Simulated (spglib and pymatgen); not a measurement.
# GdScS₃: a form to analyse

This cell was written in a non-standard basis with a shifted origin.

```xyz
20
Lattice="-7.0636 0.0000 0.0000 7.0636 9.5337 6.4137 7.0636 9.5337 0.0000" Properties=species:S:1:pos:R:3 pbc="T T T"
Gd     5.2774    15.9494     5.0230
Gd     7.3876    11.1825     1.8162
Gd     1.7456     6.4157     1.3072
Gd     3.8557    11.1825     4.5140
S     10.3257    14.2171     5.8972
S      2.3393     9.4503     2.6904
S      0.7158     6.4157     3.8703
S     -0.2698     4.6834     0.4330
S      5.8711    12.9148     3.6398
S     -2.1781     1.6489     0.6635
S     -0.2698     8.1480     0.4330
S      4.2476     6.4157     2.4598
S     10.3257    17.6817     5.8972
S      1.3537    11.1825     5.6667
S      5.8711     9.4503     3.6398
S      9.4029    12.9148     2.6904
Sc     4.5666     8.7991     1.5617
Sc     1.0347     8.7991     4.7685
Sc     8.0984    13.5660     4.7685
Sc    -2.4971     4.0323     1.5617
```

Task: Find the space group, the conventional cell and the occupied Wyckoff positions.

Result: Orthorhombic, point group mmm, Pearson symbol oP20; the primitive cell holds 20 atoms. Sites, in one of the equivalent choices of origin:

Space group Pnma (No. 62); a = 7.064 Å, b = 9.534 Å, c = 6.414 Å, α = 90.00°, β = 90.00°, γ = 90.00°

```csv
atom,site,symmetry,x,y,z
Gd,4c,.m.,0.1006,0.2500,0.0397
Sc,4b,-1,0.0000,0.0000,0.5000
S,8d,1,0.3153,0.0683,0.3240
S,4c,.m.,0.0452,0.7500,0.3600
```

The structure is the DFT-relaxed one (GGA, GGA+U or r2SCAN) of Materials Project entry mp-510490. By spglib and pymatgen, symprec 0.01 Å.
